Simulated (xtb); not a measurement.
Species: C3H3O, SMILES `[CH-]=CC=O` (charge -1, multiplicity 1).

### Question
Give a relaxed geometry from GFN2-xTB in xtb.

### Answer
This is not unique; one that fits is the end point of this relaxation, one of several conformers (outside a Z-matrix the atoms follow the SMILES, hydrogens last).
Z-matrix (Å, degrees):
```
C
C 1 1.3722
C 1 1.4099 2 119.15
O 3 1.2388 1 128.35 2 -179.99
H 1 1.1106 2 126.83 3 -179.98
H 3 1.1193 4 118.23 1 -180.00
H 2 1.1362 1 109.47 5 0.01
```
